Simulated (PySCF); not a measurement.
Gas-phase reaction: 2 AlHCl₂ ⇌ AlH₂Cl + AlCl₃

Computed with PySCF and rigid-rotor harmonic-oscillator thermochemistry at 1 bar. † marks an energy on the PBE0/def2-TZVP geometry and frequencies. All species are closed-shell singlets. AlHCl₂, AlH₂Cl: computed as isolated molecules; such fragments, hydroxides, amides, oligomers or adducts are transient or little studied in the gas.

BLYP/def2-TZVP† gives ΔH°(298 K) = 14 kJ.

Question: What do PBE0/def2-QZVP†, ωB97X-V/def2-TZVP†, HF/def2-TZVP† give?

Answer: PBE0/def2-QZVP†: 13 kJ; ωB97X-V/def2-TZVP†: 12 kJ; HF/def2-TZVP†: 12 kJ. For scale, ΔH°(298 K) is 14 kJ at this level, 12 kJ at ωB97M-V/def2-TZVP†, and runs from 11 to 32 kJ over the 20 levels computed.
